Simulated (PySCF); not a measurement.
Al2H8N2O4, neutral, multiplicity 1. Atoms are numbered in the order given.

```xyz
16

Al     0.0000     0.0000     1.3946
Al     0.0000     0.0000    -1.3946
N     -1.3431     0.1629     0.0000
H     -2.0581    -0.5637     0.0000
H     -1.8220     1.0647     0.0000
O      0.0169     1.5152     2.2084
H      0.5612     1.6946     2.9755
O     -0.0169    -1.5152     2.2084
H     -0.5612    -1.6946     2.9755
N      1.3431    -0.1629     0.0000
H      1.8220    -1.0647     0.0000
H      2.0581     0.5637     0.0000
O      0.0169     1.5152    -2.2084
H      0.5612     1.6946    -2.9755
O     -0.0169    -1.5152    -2.2084
H     -0.5612    -1.6946    -2.9755
```
Charge 0, spin multiplicity 1.

Coordinates come from a PBE0-D3(BJ)/def2-SVP optimisation. The isomer is the one that the SMILES or the coordinates give; other isomers of the formula were not compared. The values are those of a single conformer.

Computed with r2SCAN/def2-SVP run with PySCF.

Atomic charges (e):

```json
[
 {"atom": "Al1", "meta-Löwdin": "1.05", "IAO": "___"},
 {"atom": "Al2", "meta-Löwdin": "1.05", "IAO": "___"},
 {"atom": "N3", "meta-Löwdin": "-0.67", "IAO": "___"},
 {"atom": "H4", "meta-Löwdin": "0.24", "IAO": "0.27"},
 {"atom": "H5", "meta-Löwdin": "0.25", "IAO": "0.29"},
 {"atom": "O6", "meta-Löwdin": "-0.75", "IAO": "___"},
 {"atom": "H7", "meta-Löwdin": "0.32", "IAO": "0.34"},
 {"atom": "O8", "meta-Löwdin": "-0.75", "IAO": "___"},
 {"atom": "H9", "meta-Löwdin": "0.32", "IAO": "0.34"},
 {"atom": "N10", "meta-Löwdin": "-0.67", "IAO": "___"},
 {"atom": "H11", "meta-Löwdin": "0.25", "IAO": "0.29"},
 {"atom": "H12", "meta-Löwdin": "0.24", "IAO": "0.27"},
 {"atom": "O13", "meta-Löwdin": "-0.75", "IAO": "___"},
 {"atom": "H14", "meta-Löwdin": "0.32", "IAO": "0.34"},
 {"atom": "O15", "meta-Löwdin": "-0.75", "IAO": "___"},
 {"atom": "H16", "meta-Löwdin": "0.32", "IAO": "0.34"}
]
```

Task: Complete the blanks. (The exact figures need the calculation; the answer reports its results.)

Result: 
- Al1, IAO: 1.23
- Al2, IAO: 1.23
- N3, IAO: -0.84
- O6, IAO: -0.82
- O8, IAO: -0.82
- N10, IAO: -0.84
- O13, IAO: -0.82
- O15, IAO: -0.82
